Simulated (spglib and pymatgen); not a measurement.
In$_{5}$SnSb$_{3}$Te: triclinic, a = 6.6807 Å, b = 8.1625 Å, c = 8.1752 Å, α = 80.24°, β = 65.91°, γ = 65.85°.

Q: Give the spacings of the planes (301) and (2 3 -2) and the angle between them.

A: d(301) = 2.014 Å, d(2 3 -2) = 1.757 Å, angle between normals 67.8°; both lie in the zone [-3 8 9].

Q: Give the spacings of the planes (1 2 -1) and (3 -1 1) and the angle between them.

A: d(1 2 -1) = 3.107 Å, d(3 -1 1) = 1.772 Å, angle between normals 85.9°; both lie in the zone [1 -4 -7].

Q: Compute d for (-1 -2 3) and (3 -1 -1) and their interplanar angle.

A: d(-1 -2 3) = 1.879 Å, d(3 -1 -1) = 1.533 Å, angle between normals 116.7°; both lie in the zone [587].

Coordinates from mp-1224051 of the Materials Project (computed, not measured). By spglib and pymatgen, symprec 0.01 Å.
